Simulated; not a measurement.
Someone proposes this structure and relaxes it. Al(Me)2(NH3) (intended: bonds 2 Al–C, 1 Al–N, 6 C–H, 3 H–N), positions of Al1 and C2 exchanged.

```xyz
13

Al     1.3644     1.0063    -0.8644
C      0.6505     0.1442     0.8455
H      2.2596     0.4975    -1.2402
H      1.6661     2.0434    -0.6906
H      0.6587     1.0418    -1.7042
C     -1.2864     0.5489     1.3480
H     -1.9102    -0.3373     1.5151
H     -1.8113     1.1616     0.6031
H     -1.3299     1.1229     2.2791
N      0.0287    -1.6211    -0.3527
H     -0.6560    -1.2229    -0.9888
H     -0.4165    -2.3756     0.1583
H      0.7822    -2.0098    -0.9082
```
Charge 0, spin multiplicity 2.

What does the optimisation end at, by PBE/def2-TZVP, unrestricted?

After 29 energy evaluations the energy has fallen by 1393.5 kJ/mol and it rearranges. Against the start: Newly counted as bonds: C2–C6 (2.04 → 1.49 Å), C2–N10 (2.22 → 1.50 Å). The end point (Cs): minimum.

Final geometry:
Distances (Å): Al1–C2 2.033, Al1–H3 1.698, Al1–H4 1.617, Al1–H5 1.617, C2–C6 1.485, C2–N10 1.500, C6–H7 1.110, C6–H8 1.110, C6–H9 1.097, N10–H11 1.034, N10–H12 1.035, N10–H13 1.081; angles (°): C2–Al1–H3 89.5, C2–Al1–H4 111.9, C2–Al1–H5 111.9, H3–Al1–H4 112.0, H3–Al1–H5 112.0, H4–Al1–H5 116.4, Al1–C2–C6 141.2, Al1–C2–N10 106.8, C6–C2–N10 112.0, C2–C6–H7 112.8, C2–C6–H8 112.8, C2–C6–H9 110.4, H7–C6–H8 106.1, H7–C6–H9 107.2, H8–C6–H9 107.2, C2–N10–H11 113.9, C2–N10–H12 113.9, C2–N10–H13 100.8, H11–N10–H12 107.2, H11–N10–H13 110.5, H12–N10–H13 110.5.

Another start of this set ends 288.2 kJ/mol lower at this level (the intended structure, bonds 2 Al–C, 1 Al–N, 6 C–H, 3 H–N; Cs). At the end point <S²> = 0.75. Bonds are judged by distance (1.2 times the sum of covalent radii, 1.32 for bridging hydrogen, 1.5 where pieces are held stiffly; atoms across a flat four-ring of two O, N, S or halogen bridges, and doubly bridged s-block atoms, are not joined).
